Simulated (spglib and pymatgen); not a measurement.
Mg2CrB2Ir5 in P4/mbm

Space group P4/mbm (No. 127); a = 9.516 Å, b = 9.516 Å, c = 2.908 Å, α = 90.00°, β = 90.00°, γ = 90.00°

| atom | site | symmetry | x | y | z |
|---|---|---|---|---|---|
| Mg | 4g | m.2m | 0.3246 | 0.1754 | 0.0000 |
| Cr | 2a | 4/m.. | 0.0000 | 0.0000 | 0.0000 |
| B | 4g | m.2m | 0.1252 | 0.3748 | 0.0000 |
| Ir | 2c | m.mm | 0.0000 | 0.5000 | 0.5000 |
| Ir | 8j | m.. | 0.0729 | 0.2133 | 0.5000 |

Question: List all atoms of the conventional cell.

Answer: 20 atoms, in fractional coordinates:

```
atom       x       y       z
----  ------  ------  ------
Mg    0.1754  0.6754  0.0000
Mg    0.3246  0.1754  0.0000
Mg    0.6754  0.8246  0.0000
Mg    0.8246  0.3246  0.0000
Cr    0.0000  0.0000  0.0000
Cr    0.5000  0.5000  0.0000
B     0.1252  0.3748  0.0000
B     0.3748  0.8748  0.0000
B     0.6252  0.1252  0.0000
B     0.8748  0.6252  0.0000
Ir    0.0000  0.5000  0.5000
Ir    0.5000  0.0000  0.5000
Ir    0.0729  0.2133  0.5000
Ir    0.2133  0.9271  0.5000
Ir    0.2867  0.4271  0.5000
Ir    0.4271  0.7133  0.5000
Ir    0.5729  0.2867  0.5000
Ir    0.7133  0.5729  0.5000
Ir    0.7867  0.0729  0.5000
Ir    0.9271  0.7867  0.5000
```

The structure is the DFT-relaxed one (GGA, GGA+U or r2SCAN) of Materials Project entry mp-1189317. Analysis: spglib and pymatgen, 0.01 Å.
